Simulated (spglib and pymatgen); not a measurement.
**K3Cr11S18 structure problem**

An unreduced description of a crystal follows.

```
K3Cr11S18
1.0
   -2.81322     3.50952    16.28154
    7.86199     1.75476    16.28154
   10.67521     1.75476     0.00000
Cr K S
11 3 18
Direct
  0.59313   0.40786   0.20587
  0.05393   0.19626   0.49587
  0.91143   0.04676   0.93037
  0.16773   0.38346   0.08107
  0.22843   0.70606   0.63707
  0.92513   0.43526   0.51447
  0.35053   0.45966   0.63927
  0.46433   0.64686   0.22447
  0.28983   0.13706   0.08327
  0.75913   0.92156   0.36017
  0.60683   0.79636   0.78997
  0.95453   0.63256   0.25837
  0.56373   0.21056   0.46197
  0.25913   0.92156   0.36017
  0.18153   0.22196   0.21497
  0.12393   0.78376   0.76837
  0.33673   0.62116   0.50537
  0.48643   0.47836   0.34877
  0.39433   0.05936   0.95197
  0.76413   0.06326   0.20847
  0.69783   0.33216   0.07217
  0.59133   0.96396   0.65337
  0.89163   0.21526   0.80147
  0.75413   0.77986   0.51187
  0.46653   0.78996   0.07697
  0.18043   0.51016   0.92897
  0.05173   0.05316   0.64337
  0.82043   0.51096   0.64817
  0.33783   0.33296   0.79137
  0.92693   0.87916   0.06697
  0.62663   0.62786   0.91887
  0.03183   0.36476   0.37157
```

What is the symmetry of this crystal? Give space group, standard cell and sites.

Monoclinic, point group 2/m, Pearson symbol mS64; the primitive cell holds 32 atoms. Sites, in one of the equivalent choices of origin:

Space group C2/m (No. 12); a = 21.3504 Å, b = 3.5095 Å, c = 16.5228 Å, α = γ = 90.00°, β = 99.80°

```json
[
 {"atom": "K", "site": "4i", "symmetry": "m", "x": "0.1954", "y": "0.0000", "z": "0.0936"},
 {"atom": "K", "site": "2d", "symmetry": "2/m", "x": "0.0000", "y": "0.5000", "z": "0.5000"},
 {"atom": "Cr", "site": "4i", "symmetry": "m", "x": "0.1523", "y": "0.0000", "z": "0.7225"},
 {"atom": "Cr", "site": "4i", "symmetry": "m", "x": "0.2948", "y": "0.0000", "z": "0.4305"},
 {"atom": "Cr", "site": "4i", "symmetry": "m", "x": "0.4086", "y": "0.0000", "z": "0.1295"},
 {"atom": "Cr", "site": "4i", "symmetry": "m", "x": "0.0307", "y": "0.5000", "z": "0.2538"},
 {"atom": "Cr", "site": "4i", "symmetry": "m", "x": "0.1660", "y": "0.0000", "z": "0.3203"},
 {"atom": "Cr", "site": "2a", "symmetry": "2/m", "x": "0.0000", "y": "0.0000", "z": "0.0000"},
 {"atom": "S", "site": "4i", "symmetry": "m", "x": "0.1352", "y": "0.5000", "z": "0.2270"},
 {"atom": "S", "site": "4i", "symmetry": "m", "x": "0.0787", "y": "0.5000", "z": "0.0099"},
 {"atom": "S", "site": "4i", "symmetry": "m", "x": "0.3322", "y": "0.5000", "z": "0.1254"},
 {"atom": "S", "site": "4i", "symmetry": "m", "x": "0.2727", "y": "0.0000", "z": "0.2841"},
 {"atom": "S", "site": "4i", "symmetry": "m", "x": "0.2926", "y": "0.0000", "z": "0.5758"},
 {"atom": "S", "site": "4i", "symmetry": "m", "x": "0.4224", "y": "0.0000", "z": "0.2772"},
 {"atom": "S", "site": "4i", "symmetry": "m", "x": "0.0613", "y": "0.0000", "z": "0.3493"},
 {"atom": "S", "site": "4i", "symmetry": "m", "x": "0.1325", "y": "0.0000", "z": "0.5738"},
 {"atom": "S", "site": "4i", "symmetry": "m", "x": "0.0050", "y": "0.0000", "z": "0.8533"}
]
```

The structure is the DFT-relaxed one (GGA, GGA+U or r2SCAN) of Materials Project entry mp-654008. Analysis: spglib and pymatgen, 0.01 Å.
